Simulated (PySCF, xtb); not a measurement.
SiBr₃, SMILES Br[Si](Br)Br, multiplicity 2.

Harmonic wavenumbers (cm⁻¹) from GFN2-xTB (xtb 6.7.1) at its own minimum, in rising order: 78, 79, 128, 300, 407, 407.

**Question.** What does PBE-D3(BJ)/def2-SVP (PySCF) give at its own minimum? (An estimate is asked for; the answer gives what the named calculation found.)

**Answer.** 94, 94, 148, 328, 452, 452. Paired by order, the mean absolute difference is 28 cm⁻¹ and the zero-point energies are 2.0 and 2.2 kcal/mol.
